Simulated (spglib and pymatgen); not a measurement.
Pr₂Ni₁₂As₇ in P-6

Space group P-6 (No. 174); a = b = 9.3389 Å, c = 3.8914 Å, α = β = 90.00°, γ = 120.00°

```csv
atom,site,symmetry,x,y,z
Pr,1a,-6..,0.0000,0.0000,0.0000
Pr,1d,-6..,0.3333,0.6667,0.5000
Ni,3k,m..,0.2446,0.2843,0.5000
Ni,3j,m..,0.0999,0.3917,0.0000
Ni,3k,m..,0.5586,0.1302,0.5000
Ni,3j,m..,0.3899,0.2041,0.0000
As,1e,-6..,0.6667,0.3333,0.0000
As,3k,m..,0.2677,0.0341,0.5000
As,3j,m..,0.0677,0.6268,0.0000
```

In the conventional cell, repeated periodically, the Pr atom at (0.3333, 0.6667, 0.5000) of the first cell is removed; no atom relaxes.

Q: Give the symmetry of the changed crystal and its independent sites.

A: Hexagonal, point group -6 (order 6, from 6), Pearson symbol hP20. Sites in one of the equivalent settings:

Space group P-6 (No. 174); a = 9.3389 Å, b = 9.3389 Å, c = 3.8914 Å, α = 90.00°, β = 90.00°, γ = 120.00°

| atom | site | symmetry | x | y | z |
|---|---|---|---|---|---|
| Pr | 1a | -6.. | 0.0000 | 0.0000 | 0.0000 |
| Ni | 3k | m.. | 0.2446 | 0.2843 | 0.5000 |
| Ni | 3j | m.. | 0.0999 | 0.3917 | 0.0000 |
| Ni | 3k | m.. | 0.5586 | 0.1302 | 0.5000 |
| Ni | 3j | m.. | 0.3899 | 0.2041 | 0.0000 |
| As | 1e | -6.. | 0.6667 | 0.3333 | 0.0000 |
| As | 3k | m.. | 0.2677 | 0.0341 | 0.5000 |
| As | 3j | m.. | 0.0677 | 0.6268 | 0.0000 |

Coordinates from mp-861597 of the Materials Project (computed, not measured). (spglib and pymatgen; tolerance 0.01 Å.)
